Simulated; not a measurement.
## WSe2/WS2: short-period superlattices

Wanted: band edges and complex bands along the stacking of WSe2/WS2. The crystals are WSe2 3R layers and WS2 3R layers, on a common net of side 3.17 Å (-3.9 % and +0.0 % against typed lattice constants near PBE's). Layer spacings come from each crystal relaxed along the normal on that net, and the joins take the mean spacing. The stacks are then relaxed. The first steps treat the bulk crystals alone. r2SCAN has lattice constants of its own, so the true strain differs.

Method: r2SCAN+D3(BJ) DFT, plane waves, PAW files, in the first sound run; inputs show where later runs differ.

### Step 1. The starting structure

It takes space group R3m (No. 160, trigonal). The conventional cell has a = 3.170 Å, b = 3.170 Å, c = 19.500 Å, α = 90.00°, β = 90.00°, γ = 120.00°. Nearest to Se lie 3 W at 2.48 Å. Nearest to W lie 6 Se at 2.48 Å. Nearest to Se lie 3 W at 2.48 Å. Farther neighbours and most contacts between anions are not listed.

### Step 2. Relaxing along the normal, strain -0.0394, crystal WSe2 3R layers

The crystal is held to the common net and relaxed along the normal.

The input, input.yaml:

```yaml
crystal:
  lattice:
    - [3.17, 0.0, 0.0]
    - [-1.585, 2.74530053, 0.0]
    - [0.0, 0.0, 19.5]
  atoms:
    - { symbol: Se, position: [0.3333333333, 0.6666666667, 0.0] }
    - { symbol: W, position: [0.0, 0.0, 0.0861538462] }
    - { symbol: Se, position: [0.3333333333, 0.6666666667, 0.1723076923] }
    - { symbol: Se, position: [0.0, 0.0, 0.3333333333] }
    - { symbol: W, position: [0.6666666667, 0.3333333333, 0.4194871795] }
    - { symbol: Se, position: [0.0, 0.0, 0.5056410256] }
    - { symbol: Se, position: [0.6666666667, 0.3333333333, 0.6666666667] }
    - { symbol: W, position: [0.3333333333, 0.6666666667, 0.7528205128] }
    - { symbol: Se, position: [0.6666666667, 0.3333333333, 0.838974359] }
kpoints:
  mp_grid: { grid: [8, 8, 2] }
scf:
  occupations: { method: fixed }
  max_iter: 120
hamiltonian:
  xc: r2scan
  dispersion: d3bj
output: {}
relax:
  f_tol: 0.01
  max_steps: 40
  cell: { fix: [a, b, angles] }
```

On the command line:

```console
$ dft run input.yaml --threads 4 --pin off --max-ram 10240MiB --backend cpu --events-out ev --progress --plain --runs-dir out
```

Numbers of over 12 decimals in the logs are rounded to 6 here.

Log:

```text
Warning: the engine holds no damping parameters fitted to this dispersion correction and functional, so the run takes those fitted to r2scan beside the three-body term, which d3bj leaves out (hamiltonian.dispersion, under Limitations)
Engine: dft, x86_64-unknown-linux-gnu
Pseudopotentials: kind: paw
Pseudopotential: Se, paw, valence charge 16, recommended cutoff 500 eV (meta_gga), Se.paw
Pseudopotential: W, paw, valence charge 14, recommended cutoff 500 eV (meta_gga), W.paw
Functional definition: r2SCAN
  parameter k0 = 0.174
  parameter k1 = 0.065
  parameter a1 = 4.9479
  exchange = r2scan_x(k0 = k0, k1 = k1, a1 = a1)
  correlation = r2scan_c
Crystal: 9 atoms, lattice volume = 169.701 Å³
Basis set: ecut = 500 eV, 4289 PW (Γ), exchange–correlation on 96×96×576 points (64 copies of the dense FFT grid, shifted against one another)
Bands: 83, of which v1, the nominal top of the filled ones, is band 69 counted from 1 (68 counted from 0)
Symmetry: 18 space group operations
Space group: R3m (ITA 160), of the structure as read, at distance tolerance 5.5e-5 Å
k-points: 20 of 128 (time reversal used)
Non-local potential: Se, projectors of the file, l = 0: 2, l = 1: 2, l = 2: 3, l = 3: 1
Non-local potential: W, projectors of the file, l = 0: 3, l = 1: 2, l = 2: 2, l = 3: 1
PAW form: soft (Blöchl's): semilocal exchange-correlation on the pseudo side does not see the compensation charge
PAW frozen core: Se, regenerated for the run's functional (the file was generated under x = pbe(κ = 0.804, μ = 0.219515), c = pbe(β = 0.066725))
PAW frozen core: W, regenerated for the run's functional (the file was generated under x = pbe(κ = 0.804, μ = 0.219515), c = pbe(β = 0.066725))
PAW one-centre angular grid: Se, 590 points (default); XC on 160 Gauss nodes
PAW one-centre angular grid: W, 590 points (default); XC on 160 Gauss nodes
Initial density: superposition of atomic densities (neutral atoms: chi_scale 0, normalization atom), corrected by the library's trained network
Initial wavefunctions: pseudopotential atomic-orbital guess
Functional: x = r2scan, c = r2scan; τ floored in thin density (d = 2e-4 eV/Å³)
SCF iter   1: F=—  HF=-64067.274796 eV  |F-HF|=—  |Δ(HF+E_count)|=         —  Δρ=6.52e-3  dr2=4.97e-2  dr2_τ=1.74e-1  ethr=1.77e-3  ⟨swp⟩=5.0  Hψ=4861  notcnv=0  defer=203
preconditioner: auto → Resta (q_TF=auto, 2.636 Å⁻¹)  ε∞=5.6  [insulator: Δε(μ)=1.345 eV  Ē_g=9.760 eV  n_scr=70 (ndim 8)  ℏωp=20.9 eV  f_vac=0.034  ε∞_Penn≈5.6]
SCF iter   2: F=—  HF=-64067.506488 eV  |F-HF|=—  |Δ(HF+E_count)|=   2.32e-1  Δρ=4.36e-3  dr2=1.56e-2  dr2_τ=1.56e-3  ethr=3.60e-5  ⟨swp⟩=2.9  Hψ=3257  notcnv=0  defer=229
SCF iter   3: F=—  HF=-64067.520965 eV  |F-HF|=—  |Δ(HF+E_count)|=   1.45e-2  Δρ=1.54e-3  dr2=2.15e-3  dr2_τ=1.49e-4  ethr=1.13e-5  ⟨swp⟩=2.0  Hψ=2022  notcnv=0  defer=232
SCF iter   4: F=—  HF=-64067.522972 eV  |F-HF|=—  |Δ(HF+E_count)|=   2.01e-3  Δρ=1.98e-4  dr2=5.70e-5  dr2_τ=4.72e-6  ethr=1.56e-6  ⟨swp⟩=2.0  Hψ=2321  notcnv=0  defer=233
SCF iter   5: F=—  HF=-64067.523131 eV  |F-HF|=—  |Δ(HF+E_count)|=   1.59e-4  Δρ=7.59e-5  dr2=1.21e-5  dr2_τ=6.22e-7  ethr=4.13e-8  ⟨swp⟩=2.0  Hψ=2874  notcnv=0  defer=127
SCF iter   6: F=—  HF=-64067.523138 eV  |F-HF|=—  |Δ(HF+E_count)|=   6.84e-6  Δρ=2.70e-5  dr2=3.10e-6  dr2_τ=2.67e-7  ethr=8.75e-9  ⟨swp⟩=2.0  Hψ=2094  notcnv=0  defer=125
SCF iter   7: F=-64067.523138 eV  HF=-64067.523138 eV  |F-HF|=9.51e-8  |Δ(HF+E_count)|=   2.28e-7  Δρ=7.85e-6  dr2=7.77e-8  dr2_τ=1.59e-8  ethr=7.25e-11  ⟨swp⟩=3.9  Hψ=5935  notcnv=0
SCF 1 converged in 7 iterations: F = -64067.523138 eV  dr2 = 7.77e-8
  greatest PAW one-centre occupation: 1.000 electrons in one spin orbital (limit 2), on the Se atom at site 8 (counted from 0), in its partial waves of l = 2
relax step   1: F+E_penalty+E_count = -64067.52313760 eV  Δ(F+E_penalty+E_count) = +0.000e0 eV  max|allowed force component| = 5.683e-1 eV/Å  Δτ_max = 0.0000 Å  P = +11.197 GPa  Ω = 169.701 Å³  fix = [a, b, alpha, beta, gamma]  reactions: a +13.508, b +13.508 GPa  (7 SCF iters, dr2 threshold 1.00e-7 eV, accepted)
Crystal: 9 atoms, lattice volume = 177.161 Å³
Basis set: ecut = 500 eV, 4461 PW (Γ), exchange–correlation on 96×96×576 points (64 copies of the dense FFT grid, shifted against one another)
Initial density: handed on by an earlier stage of this run
Initial wavefunctions: those handed on with the density
iter 1 solved again at ethr=1.53e-4 eV; its pass at ethr=3.10e-3 eV (dr2=2.11e-1 eV) is discarded
SCF iter   1: F=—  HF=-64067.366698 eV  |F-HF|=—  |Δ(HF+E_count)|=         —  Δρ=6.03e-3  dr2=2.09e-1  dr2_τ=2.38e-1  ethr=1.53e-4  ⟨swp⟩=1.1  Hψ=7180  notcnv=0  defer=167
preconditioner: auto → Resta (q_TF=auto, 2.617 Å⁻¹)  ε∞=5.7  [insulator: Δε(μ)=1.485 eV  Ē_g=9.470 eV  n_scr=70 (ndim 8)  ℏωp=20.5 eV  f_vac=0.076  ε∞_Penn≈5.7]
SCF iter   2: F=—  HF=-64067.557832 eV  |F-HF|=—  |Δ(HF+E_count)|=   1.91e-1  Δρ=3.43e-3  dr2=3.38e-2  dr2_τ=8.11e-3  ethr=1.52e-4  ⟨swp⟩=2.4  Hψ=2213  notcnv=0  defer=214
SCF iter   3: F=—  HF=-64067.554677 eV  |F-HF|=—  |Δ(HF+E_count)|=   3.16e-3  Δρ=1.68e-3  dr2=4.62e-3  dr2_τ=1.19e-4  ethr=2.45e-5  ⟨swp⟩=2.0  Hψ=1882  notcnv=0  defer=232
SCF iter   4: F=—  HF=-64067.555049 eV  |F-HF|=—  |Δ(HF+E_count)|=   3.71e-4  Δρ=3.83e-4  dr2=5.93e-4  dr2_τ=2.79e-5  ethr=3.35e-6  ⟨swp⟩=2.0  Hψ=2146  notcnv=0  defer=228
SCF iter   5: F=—  HF=-64067.555145 eV  |F-HF|=—  |Δ(HF+E_count)|=   9.65e-5  Δρ=2.27e-4  dr2=1.77e-4  dr2_τ=4.14e-6  ethr=4.30e-7  ⟨swp⟩=2.0  Hψ=2976  notcnv=0  defer=177
SCF iter   6: F=—  HF=-64067.555142 eV  |F-HF|=—  |Δ(HF+E_count)|=   2.90e-6  Δρ=5.60e-5  dr2=6.33e-6  dr2_τ=5.64e-7  ethr=1.28e-7  ⟨swp⟩=2.0  Hψ=1908  notcnv=0  defer=199
SCF iter   7: F=-64067.555146 eV  HF=-64067.555146 eV  |F-HF|=1.50e-7  |Δ(HF+E_count)|=   3.78e-6  Δρ=1.44e-5  dr2=3.09e-7  dr2_τ=1.00e-8  ethr=6.52e-10  ⟨swp⟩=5.0  Hψ=6292  notcnv=0
SCF 2 converged in 7 iterations: F = -64067.555146 eV  dr2 = 3.09e-7
  greatest PAW one-centre occupation: 1.000 electrons in one spin orbital (limit 2), on the Se atom at site 6 (counted from 0), in its partial waves of l = 2
relax step   2: F+E_penalty+E_count = -64067.55514606 eV  Δ(F+E_penalty+E_count) = -3.201e-2 eV  max|allowed force component| = 4.483e-1 eV/Å  Δτ_max = 0.0169 Å  P = +4.568 GPa  Ω = 177.161 Å³  energy of the carried Pulay correction = -1.540e-3 eV  fix = [a, b, alpha, beta, gamma]  reactions: a +9.122, b +9.122 GPa  (7 SCF iters, dr2 threshold 9.00e-7 eV, accepted)
Crystal: 9 atoms, lattice volume = 175.819 Å³
Basis set: ecut = 500 eV, 4447 PW (Γ), exchange–correlation on 96×96×576 points (64 copies of the dense FFT grid, shifted against one another)
iter 1 solved again at ethr=1.14e-5 eV; its pass at ethr=3.10e-3 eV (dr2=1.58e-2 eV) is discarded
SCF iter   1: F=—  HF=-64067.585610 eV  |F-HF|=—  |Δ(HF+E_count)|=         —  Δρ=1.99e-3  dr2=1.62e-2  dr2_τ=1.32e-2  ethr=1.14e-5  ⟨swp⟩=2.0  Hψ=6061  notcnv=0  defer=234
preconditioner: auto → Resta (q_TF=auto, 2.620 Å⁻¹)  ε∞=5.6  [insulator: Δε(μ)=1.553 eV  Ē_g=9.565 eV  n_scr=70 (ndim 8)  ℏωp=20.6 eV  f_vac=0.072  ε∞_Penn≈5.6]
SCF iter   2: F=—  HF=-64067.590531 eV  |F-HF|=—  |Δ(HF+E_count)|=   4.92e-3  Δρ=8.48e-4  dr2=1.69e-3  dr2_τ=6.23e-4  ethr=1.14e-5  ⟨swp⟩=2.1  Hψ=2096  notcnv=0  defer=233
SCF iter   3: F=—  HF=-64067.590464 eV  |F-HF|=—  |Δ(HF+E_count)|=   6.67e-5  Δρ=4.80e-4  dr2=3.79e-4  dr2_τ=1.01e-5  ethr=1.23e-6  ⟨swp⟩=2.0  Hψ=2013  notcnv=0  defer=220
SCF iter   4: F=—  HF=-64067.590619 eV  |F-HF|=—  |Δ(HF+E_count)|=   1.54e-4  Δρ=1.23e-4  dr2=3.55e-5  dr2_τ=1.24e-6  ethr=2.75e-7  ⟨swp⟩=2.0  Hψ=2087  notcnv=0  defer=125
SCF iter   5: F=—  HF=-64067.590616 eV  |F-HF|=—  |Δ(HF+E_count)|=   2.38e-6  Δρ=4.42e-5  dr2=4.28e-6  dr2_τ=1.70e-7  ethr=2.57e-8  ⟨swp⟩=2.0  Hψ=2874  notcnv=0  defer=147
SCF iter   6: F=-64067.590618 eV  HF=-64067.590617 eV  |F-HF|=3.26e-8  |Δ(HF+E_count)|=   1.05e-6  Δρ=1.01e-5  dr2=2.09e-7  dr2_τ=2.12e-8  ethr=6.52e-10  ⟨swp⟩=5.0  Hψ=5361  notcnv=0
SCF 3 converged in 6 iterations: F = -64067.590618 eV  dr2 = 2.09e-7
relax step   3: F+E_penalty+E_count = -64067.59061752 eV  Δ(F+E_penalty+E_count) = -3.547e-2 eV  max|allowed force component| = 3.136e-2 eV/Å  Δτ_max = 0.0123 Å  P = +7.149 GPa  Ω = 175.819 Å³  energy of the carried Pulay correction = -1.268e-3 eV  fix = [a, b, alpha, beta, gamma]  reactions: a +10.781, b +10.781 GPa  (6 SCF iters, dr2 threshold 9.00e-7 eV, accepted)
[...]
relax step   4: F+E_penalty+E_count = -64067.59238155 eV  Δ(F+E_penalty+E_count) = -1.764e-3 eV  max|allowed force component| = 2.589e-3 eV/Å  Δτ_max = 0.0100 Å  P = +7.197 GPa  Ω = 174.826 Å³  energy of the carried Pulay correction = -1.065e-3 eV  fix = [a, b, alpha, beta, gamma]  reactions: a +10.829, b +10.829 GPa  (7 SCF iters, dr2 threshold 6.15e-8 eV, accepted)
[...]
relax step   5: F+E_penalty+E_count = -64067.59252646 eV  Δ(F+E_penalty+E_count) = -1.449e-4 eV  max|allowed force component| = 4.601e-4 eV/Å  Δτ_max = 0.0029 Å  P = +7.247 GPa  Ω = 174.513 Å³  energy of the carried Pulay correction = -1.001e-3 eV  fix = [a, b, alpha, beta, gamma]  reactions: a +10.866, b +10.866 GPa  (7 SCF iters, dr2 threshold 1.08e-8 eV, accepted)
Basis set: ecut = 500 eV, 4399 PW (Γ), exchange–correlation on 96×96×600 points (64 copies of the dense FFT grid, shifted against one another)
Initial wavefunctions: pseudopotential atomic-orbital guess (no wavefunctions were taken with the density)
iter 1 solved again at ethr=6.76e-9 eV; its pass at ethr=3.10e-3 eV (dr2=9.33e-6 eV) is discarded
SCF iter   1: F=—  HF=-64067.593282 eV  |F-HF|=—  |Δ(HF+E_count)|=         —  Δρ=1.67e-4  dr2=1.62e-6  dr2_τ=1.09e-5  ethr=6.76e-9  ⟨swp⟩=5.7  Hψ=10786  notcnv=0  defer=231
preconditioner: auto → Resta (q_TF=auto, 2.624 Å⁻¹)  ε∞=5.6  [insulator: Δε(μ)=1.494 eV  Ē_g=9.580 eV  n_scr=70 (ndim 8)  ℏωp=20.7 eV  f_vac=0.060  ε∞_Penn≈5.6]
SCF iter   2: F=—  HF=-64067.593569 eV  |F-HF|=—  |Δ(HF+E_count)|=   2.87e-4  Δρ=8.46e-5  dr2=4.30e-7  dr2_τ=3.89e-6  ethr=1.18e-9  ⟨swp⟩=2.1  Hψ=2252  notcnv=0  defer=231
SCF iter   3: F=—  HF=-64067.593643 eV  |F-HF|=—  |Δ(HF+E_count)|=   7.39e-5  Δρ=2.71e-6  dr2=8.14e-9  dr2_τ=2.56e-9  ethr=3.11e-10  ⟨swp⟩=2.6  Hψ=2352  notcnv=0  defer=231
SCF iter   4: F=—  HF=-64067.593643 eV  |F-HF|=—  |Δ(HF+E_count)|=   2.02e-8  Δρ=1.46e-6  dr2=1.14e-9  dr2_τ=5.48e-10  ethr=5.90e-12  ⟨swp⟩=2.0  Hψ=2876  notcnv=0  defer=231
SCF iter   5: F=—  HF=-64067.593643 eV  |F-HF|=—  |Δ(HF+E_count)|=   6.51e-9  Δρ=5.49e-7  dr2=2.43e-10  dr2_τ=9.42e-11  ethr=1.00e-12  ⟨swp⟩=2.0  Hψ=2233  notcnv=0  defer=231
SCF iter   6: F=-64067.593643 eV  HF=-64067.593643 eV  |F-HF|=1.38e-10  |Δ(HF+E_count)|=  9.97e-10  Δρ=1.44e-7  dr2=2.05e-11  dr2_τ=6.79e-12  ethr=1.00e-12  ⟨swp⟩=5.0  Hψ=5348  notcnv=0
SCF 6 converged in 6 iterations: F = -64067.593643 eV  dr2 = 2.05e-11
relax step   6: F+E_penalty+E_count = -64067.59364337 eV  Δ(F+E_penalty+E_count) = -1.117e-3 eV  max|allowed force component| = 4.656e-4 eV/Å  Δτ_max = 0.0000 Å  P = +7.250 GPa  Ω = 174.513 Å³  fix = [a, b, alpha, beta, gamma]  reactions: a +10.867, b +10.867 GPa  stress off target by 1.59e-2 GPa on what of the cell is left free  SCF on the basis re-selected at this cell (its energy is not comparable with the rows above)  (6 SCF iters)
basis re-selected at this cell: Δ(F+E_penalty+E_count) = -1.117e-3 eV, ΔP = +0.003 GPa vs the last step (what re-selecting the basis moved, of the pressure what is left beyond the Pulay correction that the steps carried, after the strain that the cell walked since its last selection, with what the two solves' SCF thresholds leave and, on support functions, any second-order correction that the steps lacked; it is no measure of the basis error at this ecutwfc). The dense FFT grid was sized anew with the basis: this SCF ran on 24×24×150 points, the steps before it on 24×24×144, so part of this shift can come from that change (see relax.cell in the input reference). [rest of the remark cut]
SCF converged after 6 iterations
Free energy (F): -64067.593643 eV
Harris-Foulkes:  -64067.593643 eV  (|F-HF|=1.38e-10)
Internal energy: -64067.593643 eV  (E = F + TS)
E sigma→0 (E₀):  -64067.593643 eV
Fermi energy:    13.161237 eV
--- Per-component energies (eV) ---
  E_band       = -2546.939541
  E_kinetic    = 2085.536005
  E_local      = -17177.032069  (includes V_loc(G=0)·N_el)
  E_nonlocal   = -3565.379367
  E_hartree    = 8312.316027
  E_xc         = -1345.621386
  E_vxc        = -1426.375760  (∫ρ·V_xc dr)
  E_paw        = -37330.757044  (= ΣΔE_a)
  E_vpaw       = 840.087088  (= ΣTr[D̂ρ^β])
  E_aug_tail   = -0.001391  (compensation charges beyond the density's cutoff)
  E_vtau       = 71.593870  (kinetic-family band-sum trace: ∫τ·v_τ [+ j·A + Jᵃ·Aᵃ] dr)
  E_ewald      = -15032.230723
  E_disp       = -2.071228  (pairwise vdW)
  E_core_change = -12.352468  (= ΣΔE_core)
  E_smearing   = -0.000000  (= −TS)
  E_closure    = 0.000000  (closes the sum)
  Σ components = -64067.593643   (vs F -64067.593643, Δ=0.00e0)
--- Forces (eV/Å), atoms counted from 1 ---
  atom   1  Se     0.00000000     0.00000000    -0.00020466
  atom   2  W     -0.00000000    -0.00000000    -0.00025931
  atom   3  Se     0.00000000     0.00000000     0.00046644
  atom   4  Se     0.00000000     0.00000000    -0.00020466
  atom   5  W     -0.00000000    -0.00000000    -0.00025931
  atom   6  Se     0.00000000     0.00000000     0.00046644
  atom   7  Se     0.00000000     0.00000000    -0.00020466
  atom   8  W     -0.00000000    -0.00000000    -0.00025931
  atom   9  Se     0.00000000     0.00000000     0.00046644
  max |Σ_I F_I| component: 7.42e-6 eV/Å
--- Stress (GPa, compression-positive) ---
       10.867152       0.000000      -0.000000
        0.000000      10.867152       0.000000
       -0.000000       0.000000       0.015900
  P = ⅓ Tr σ = 7.2501 GPa (72.501 kbar)
--- Relaxed structure (5 steps of the walk, 5 accepted, 1 SCFs on fresh bases) ---
  F+E_penalty+E_count = -64067.59364337 eV   max|allowed force component| = 4.656e-4 eV/Å   (the final SCF, on the basis selected at the relaxed cell)
  cell:  # Å, volume = 174.5133 Å³
    - [3.170000, 0, 0]
    - [-1.585000, 2.745301, 0]
    - [0, 0, 20.052996]
  atoms:
    - { symbol: Se, position: [0.333333, 0.666667, 0.000815633] }
    - { symbol: W, position: [0, 0, 0.086134] }
    - { symbol: Se, position: [0.333333, 0.666667, 0.171512] }
    - { symbol: Se, position: [7.42709313501086e-19, 0, 0.334149] }
    - { symbol: W, position: [0.666667, 0.333333, 0.419467] }
    - { symbol: Se, position: [-7.24638151269665e-19, 0, 0.504845] }
    - { symbol: Se, position: [0.666667, 0.333333, 0.667482] }
    - { symbol: W, position: [0.333333, 0.666667, 0.752801] }
    - { symbol: Se, position: [0.666667, 0.333333, 0.838179] }
```

Run time: 50 s. Hardware: 4 threads of Intel Xeon Platinum 8259CL at 2.50GHz (Skylake/Cascade Lake), shared host; peak memory 1.1 GiB; 3.2 min of CPU time.

Relaxation path:

```csv
step,energy less that of the first step (eV),largest force component (eV/Å),pressure (GPa),volume (Å³)
1,0.0000,0.5683,11.20,169.70
2,-0.0320,0.4483,4.57,177.16
3,-0.0675,0.0314,7.15,175.82
4,-0.0692,0.0026,7.20,174.83
5,-0.0694,0.0005,7.25,174.51
6*,-0.0705,0.0005,7.25,174.51
```

Relaxation steps marked * repeat the geometry before them on a plane-wave basis chosen anew for their cell, so energy and pressure can jump there.

The run keeps the 18 symmetry operations that it works with, so distortions that break them were not tested.

```csv
"conventional cell, symmetrised",before,after,change
a (Å),3.170,3.170,+0.0 %
b (Å),3.170,3.170,+0.0 %
c (Å),19.500,20.053,+2.8 %
volume (Å³/atom),18.86,19.39,+2.8 %
```

The atoms that moved most (Å, as changes of fractional coordinates times the final cell):

```csv
atom,dx,dy,dz,length
Se1,0.000,0.000,0.016,0.016
Se4,0.000,0.000,0.016,0.016
Se7,0.000,0.000,0.016,0.016
Se6,0.000,0.000,-0.016,0.016
Se9,0.000,0.000,-0.016,0.016
Se3,0.000,0.000,-0.016,0.016
```

Numbers from this step:

| Quantity | Value |
| --- | --- |
| free energy | -64067.5936 eV |
| Fermi energy | 13.16 eV |
| pressure | 7.250 GPa |

The relaxation ends with a largest force component of 4.7e-4 eV/Å.

(Part 1 of 5 ends here.)

[Logs are printed without paths, hosts, clocks, repeated set-up lines and the standing remarks that a program may print on its own settings, such as how far it seeks lower states.]

[Hosts, paths, dates, database ids (printed as entryN), source tags and the programs' standing remarks are cut or masked in the printed files.]
